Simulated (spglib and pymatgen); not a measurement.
Simulated powder pattern, Cu Kα1, λ = 1.54056 Å (kinematic, ideal powder, no thermal factors, no anomalous dispersion; the 14 strongest lines at most, above 1 %, up to 2θ = 90°):

| 2θ (°) | I/Imax (%) |
|---|---|
| 21.52 | 10 |
| 24.90 | 5.3 |
| 35.50 | 54 |
| 41.89 | 100 |
| 43.85 | 20 |
| 56.05 | 2.9 |
| 57.64 | 2.4 |
| 63.75 | 20 |
| 68.13 | 30 |
| 75.14 | 22 |
| 79.24 | 2.5 |
| 80.59 | 1.2 |
| 85.96 | 8.9 |
| 89.96 | 11 |

### Question
Pick the candidate that matches the pattern.
(A) YHoCo4, F-43m (No. 216), a = b = c = 7.1460 Å, α = β = γ = 90.00°
(B) HoCoRu, Imma (No. 74), a = 5.0412 Å, b = 5.0619 Å, c = 7.7486 Å, α = β = γ = 90.00°
(C) Y2CoRu3, R-3m, hexagonal axes (No. 166), a = b = 5.2771 Å, c = 12.8222 Å, α = β = 90.00°, γ = 120.00°

### Answer
A, YHoCo4, F-43m (No. 216), a = b = c = 7.1460 Å, α = β = γ = 90.00°

Other candidates: Y2CoRu3, DFT-relaxed, Materials Project mp-1216066; HoCoRu, DFT-relaxed, Materials Project mp-1223854.

Structure: Materials Project mp-1215908, relaxed with DFT. Worked out with spglib and pymatgen to 0.01 Å.
